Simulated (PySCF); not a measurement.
Gas-phase reaction: 2 C₆H₅ (phenyl) + 2 C₃H₄ (cyclic) = 3 C₆H₆

Energies from PySCF (xtb for GFN2), thermal terms from the rigid-rotor harmonic-oscillator model, ideal gas at 1 bar. Table values come from the NASA 1993 polynomials. † marks an energy on the PBE0/def2-TZVP geometry and frequencies; other levels use their own. Open shells (unrestricted): C₆H₅ (phenyl) (multiplicity 2); the rest are closed-shell singlets. GFN2 has no spin-polarisation term. The harmonic model lacks anharmonicity and excited electronic states, which grow with temperature; levels with a mode under 35 cm⁻¹ are left out. The table's entry may be an old estimate for C₆H₅ (phenyl), C₃H₄ (cyclic) (not checked at source).

ΔH° and ΔS° at 298 K: table -980 kJ, -257 J/K; GFN2-xTB -1026 kJ, -256 J/K; PBE/def2-SVP -971 kJ, -257 J/K; PBE/def2-TZVP† -957 kJ, -256 J/K.

Question: With the heat capacities included, give log10 K at 500, 1000, 1400, 1600, 1800 K for each.

Answer: 
```csv
T (K),table,GFN2-xTB,PBE/def2-SVP,PBE/def2-TZVP†
500,88.9,93.7,87.9,86.6
1000,37.6,40.0,37.0,36.4
1400,23.0,24.6,22.5,22.1
1600,18.4,19.9,18.0,17.7
1800,14.9,16.2,14.4,14.2
```
Ten kJ in ΔG° is worth 1.04 decades in K at 500 K and 0.29 at 1800 K. Holding ΔH° and ΔS° at their 298 K values would give 15.0 (table), 16.4 (GFN2-xTB), 14.7 (PBE/def2-SVP) at 1800 K.
